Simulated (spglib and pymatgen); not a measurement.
Space group P4/mmm (No. 123); a = b = 4.1060 Å, c = 6.5723 Å, α = β = γ = 90.00°

| atom | site | symmetry | x | y | z |
|---|---|---|---|---|---|
| Zr | 1a | 4/mmm | 0.0000 | 0.0000 | 0.0000 |
| Ga | 4i | 2mm. | 0.0000 | 0.5000 | 0.3054 |
| Ga | 1c | 4/mmm | 0.5000 | 0.5000 | 0.0000 |
| Co | 1b | 4/mmm | 0.0000 | 0.0000 | 0.5000 |

Problem. Which lines does a powder of this crystal give with neutron radiation (λ = 1.5401 Å)?

Solution. Simulated powder pattern, neutron, λ = 1.5401 Å (kinematic, ideal powder, no thermal factors, coherent scattering alone; the 30 strongest lines at most, above 1 %, up to 2θ = 90°):

```json
[
 {"2θ (°)": "25.55", "d (Å)": "3.482", "I/Imax (%)": "1.1", "hkl": "(101)"},
 {"2θ (°)": "27.10", "d (Å)": "3.286", "I/Imax (%)": "1.0", "hkl": "(002)"},
 {"2θ (°)": "30.76", "d (Å)": "2.903", "I/Imax (%)": "8.3", "hkl": "(110)"},
 {"2θ (°)": "33.71", "d (Å)": "2.656", "I/Imax (%)": "45", "hkl": "(111)"},
 {"2θ (°)": "41.16", "d (Å)": "2.191", "I/Imax (%)": "23", "hkl": "(003)"},
 {"2θ (°)": "41.45", "d (Å)": "2.176", "I/Imax (%)": "100", "hkl": "(112)"},
 {"2θ (°)": "44.06", "d (Å)": "2.053", "I/Imax (%)": "62", "hkl": "(200)"},
 {"2θ (°)": "52.25", "d (Å)": "1.749", "I/Imax (%)": "7.7", "hkl": "(113)"},
 {"2θ (°)": "52.50", "d (Å)": "1.741", "I/Imax (%)": "1.3", "hkl": "(202)"},
 {"2θ (°)": "55.90", "d (Å)": "1.643", "I/Imax (%)": "4.8", "hkl": "(004)"},
 {"2θ (°)": "61.87", "d (Å)": "1.498", "I/Imax (%)": "46", "hkl": "(203)"},
 {"2θ (°)": "64.07", "d (Å)": "1.452", "I/Imax (%)": "34", "hkl": "(220)"},
 {"2θ (°)": "65.16", "d (Å)": "1.430", "I/Imax (%)": "4.3", "hkl": "(114)"},
 {"2θ (°)": "71.72", "d (Å)": "1.314", "I/Imax (%)": "1.9", "hkl": "(005)"},
 {"2θ (°)": "72.75", "d (Å)": "1.298", "I/Imax (%)": "4.0", "hkl": "(310)"},
 {"2θ (°)": "73.78", "d (Å)": "1.283", "I/Imax (%)": "13", "hkl": "(204)"},
 {"2θ (°)": "74.39", "d (Å)": "1.274", "I/Imax (%)": "25", "hkl": "(311)"},
 {"2θ (°)": "79.04", "d (Å)": "1.210", "I/Imax (%)": "34", "hkl": "(223)"},
 {"2θ (°)": "79.24", "d (Å)": "1.208", "I/Imax (%)": "75", "hkl": "(312)"},
 {"2θ (°)": "80.04", "d (Å)": "1.197", "I/Imax (%)": "40", "hkl": "(115)"},
 {"2θ (°)": "87.16", "d (Å)": "1.117", "I/Imax (%)": "7.7", "hkl": "(313)"},
 {"2θ (°)": "88.15", "d (Å)": "1.107", "I/Imax (%)": "6.1", "hkl": "(205)"},
 {"2θ (°)": "89.34", "d (Å)": "1.095", "I/Imax (%)": "5.3", "hkl": "(006)"}
]
```

Structure: Materials Project mp-1025355, relaxed with DFT. Analysis: spglib and pymatgen, 0.01 Å.
